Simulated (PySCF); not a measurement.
Gas-phase reaction: 4 B(CH₃)₃ → 4 BH₂ + 2 C₃H₅ (allyl) + 3 C₂H₆

Computed with PySCF and rigid-rotor harmonic-oscillator thermochemistry at 1 bar. S°(298 K) at PBE0/def2-TZVP differs from the NASA 1993 table for BH₂ (+14 J/mol/K), C₃H₅ (allyl) (-17 J/mol/K); whether the harmonic model or the table's entry is off was not settled. † marks an energy on the PBE0/def2-TZVP geometry and frequencies; other levels use their own. MP2 freezes the core. 6-31G* has spherical d functions here. Open shells (unrestricted): BH₂ (multiplicity 2), C₃H₅ (allyl) (multiplicity 2); the rest are closed-shell singlets. B3LYP is the form with VWN-RPA correlation. Methyl groups turn as free rotors in B(CH₃)₃. MP2 isn't extrapolated to the basis-set limit; its ΔH°(298 K) is 1870.4 kJ in def2-SVP and 1903.2 kJ in def2-TZVPP. The harmonic model lacks anharmonicity and excited electronic states, which grow with temperature; levels with a mode under 35 cm⁻¹ are left out. Internal rotation in C₂H₆ is treated as a harmonic vibration of one conformer, which makes the entropy rough. Warning, spin contamination: C₃H₅ (allyl) (HF/6-31G*, MP2/def2-SVP†, MP2/def2-TZVPP†).

ΔH° and ΔS° at 298 K: B3LYP/6-31G* 1737 kJ, 706 J/K; B3LYP/def2-TZVP† 1729 kJ, 704 J/K; HF/6-31G* 1361 kJ, 711 J/K; MP2/def2-SVP† 1870 kJ, 704 J/K; MP2/def2-TZVPP† 1903 kJ, 704 J/K.

Q: With the heat capacities included, give log10 K (1 bar) at 500, 1400, 1600, 2000, 2500 K from B3LYP/6-31G*, B3LYP/def2-TZVP†, HF/6-31G*, MP2/def2-SVP†, MP2/def2-TZVPP†.

A: 
| T (K) | B3LYP/6-31G* | B3LYP/def2-TZVP† | HF/6-31G* | MP2/def2-SVP† | MP2/def2-TZVPP† |
|---|---|---|---|---|---|
| 500 | -144.3 | -143.7 | -104.8 | -158.4 | -161.8 |
| 1400 | -27.2 | -27.1 | -12.7 | -32.4 | -33.6 |
| 1600 | -19.1 | -19.1 | -6.3 | -23.7 | -24.8 |
| 2000 | -7.8 | -7.9 | 2.6 | -11.6 | -12.4 |
| 2500 | 1.2 | 1.0 | 9.6 | -1.9 | -2.6 |
